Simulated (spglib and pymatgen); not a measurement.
Hf$_{2}$Al$_{3}$Ni in R-3m

Space group R-3m, hexagonal axes (No. 166); a = 5.2155 Å, b = 5.2155 Å, c = 12.2534 Å, α = 90.00°, β = 90.00°, γ = 120.00°

```
atom  site  symmetry       x       y       z
----  ----  --------  ------  ------  ------
Hf      6c        3m  0.0000  0.0000  0.3735
Al      9d      .2/m  0.5000  0.5000  0.5000
Ni      3a       -3m  0.0000  0.0000  0.0000
```

Task: List all atoms of the conventional cell.

Result: 18 atoms, in fractional coordinates:

| atom | x | y | z |
|---|---|---|---|
| Hf | 0.0000 | 0.0000 | 0.3735 |
| Hf | 0.0000 | 0.0000 | 0.6265 |
| Hf | 0.3333 | 0.6667 | 0.0402 |
| Hf | 0.3333 | 0.6667 | 0.2932 |
| Hf | 0.6667 | 0.3333 | 0.7068 |
| Hf | 0.6667 | 0.3333 | 0.9598 |
| Al | 0.0000 | 0.5000 | 0.5000 |
| Al | 0.1667 | 0.3333 | 0.8333 |
| Al | 0.1667 | 0.8333 | 0.8333 |
| Al | 0.3333 | 0.1667 | 0.1667 |
| Al | 0.5000 | 0.0000 | 0.5000 |
| Al | 0.5000 | 0.5000 | 0.5000 |
| Al | 0.6667 | 0.8333 | 0.8333 |
| Al | 0.8333 | 0.1667 | 0.1667 |
| Al | 0.8333 | 0.6667 | 0.1667 |
| Ni | 0.0000 | 0.0000 | 0.0000 |
| Ni | 0.3333 | 0.6667 | 0.6667 |
| Ni | 0.6667 | 0.3333 | 0.3333 |

Structure: Materials Project mp-1223828, relaxed with DFT. Analysis: spglib and pymatgen, 0.01 Å.
